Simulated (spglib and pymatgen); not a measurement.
```yaml
crystal:
  lattice:
    - [9.01888, 0.00000, 0.00000]
    - [-4.50944, 7.81058, 0.00000]
    - [0.00000, 0.00000, 3.67049]
  atoms:
    - { symbol: Y, position: [0.66667, 0.33333, 0.00000] }
    - { symbol: Y, position: [0.33333, 0.66667, 0.50000] }
    - { symbol: Ni, position: [0.05977, 0.62613, 0.00000] }
    - { symbol: Ni, position: [0.56637, 0.94023, 0.00000] }
    - { symbol: Ni, position: [0.37387, 0.43363, 0.00000] }
    - { symbol: Ni, position: [0.27377, 0.12203, 0.00000] }
    - { symbol: Ni, position: [0.84827, 0.72623, 0.00000] }
    - { symbol: Ni, position: [0.87797, 0.15173, 0.00000] }
    - { symbol: Ni, position: [0.43037, 0.04853, 0.50000] }
    - { symbol: Ni, position: [0.61817, 0.56963, 0.50000] }
    - { symbol: Ni, position: [0.95147, 0.38183, 0.50000] }
    - { symbol: Ni, position: [0.09447, 0.87733, 0.50000] }
    - { symbol: Ni, position: [0.78287, 0.90553, 0.50000] }
    - { symbol: Ni, position: [0.12267, 0.21713, 0.50000] }
    - { symbol: P, position: [0.29357, 0.88703, 0.00000] }
    - { symbol: P, position: [0.59347, 0.70643, 0.00000] }
    - { symbol: P, position: [0.11297, 0.40653, 0.00000] }
    - { symbol: P, position: [0.40477, 0.29423, 0.50000] }
    - { symbol: P, position: [0.88947, 0.59523, 0.50000] }
    - { symbol: P, position: [0.70577, 0.11053, 0.50000] }
    - { symbol: P, position: [0.00000, 0.00000, 0.00000] }
```

Question: Compute the reciprocal basis b1, b2, b3 (a_i·b_j = 2π δ_ij).

Answer: rows in 1/Å:
```
0.6967  0.4022  0.0000
0.0000  0.8044  0.0000
0.0000  0.0000  1.7118
```

Zone volume 0.9594 Å⁻³.

Question: Reduce the Γ-centred 5×5×9 Monkhorst–Pack mesh by symmetry and time reversal: how many points are left?

Answer: 25 of 225.

Structure: Materials Project mp-1191078, relaxed with DFT. (spglib and pymatgen; tolerance 0.01 Å.)
